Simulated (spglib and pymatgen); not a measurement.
Simulated powder pattern, Cu Kα1, λ = 1.54056 Å (kinematic, ideal powder, no thermal factors, no anomalous dispersion; the 14 strongest lines at most, above 1 %, up to 2θ = 90°):

```csv
2θ (°),I/Imax (%)
20.28,30
27.50,47
27.51,46
27.77,95
27.82,94
29.52,100
34.07,31
34.11,31
41.24,16
47.09,15
54.09,23
54.15,22
55.90,18
66.19,16
```

Task: To which candidate does the pattern belong?
A) Mn(IO3)2, P2₁ (No. 4), a = 5.6094 Å, b = 5.0306 Å, c = 9.6677 Å, α = γ = 90.00°, β = 90.26°
B) MnCO3, P-1 (No. 2), a = 3.8514 Å, b = 4.8673 Å, c = 6.2000 Å, α = 89.54°, β = 73.79°, γ = 89.89°
C) Mn2As2O7, P1 (No. 1), a = 4.8310 Å, b = 5.5168 Å, c = 5.5254 Å, α = 104.82°, β = 97.73°, γ = 97.57°
D) Mn2TeO6, P4₂/mnm (No. 136), a = b = 4.6058 Å, c = 9.0784 Å, α = β = γ = 90.00°

Result: C, Mn2As2O7, P1 (No. 1), a = 4.8310 Å, b = 5.5168 Å, c = 5.5254 Å, α = 104.82°, β = 97.73°, γ = 97.57°

Other candidates: Mn(IO3)2, DFT-relaxed, Materials Project mp-554980; Mn2TeO6, DFT-relaxed, Materials Project mp-1210598; MnCO3, DFT-relaxed, Materials Project mp-1078473.

The structure is the DFT-relaxed one (GGA, GGA+U or r2SCAN) of Materials Project entry mp-1221906. By spglib and pymatgen, symprec 0.01 Å.
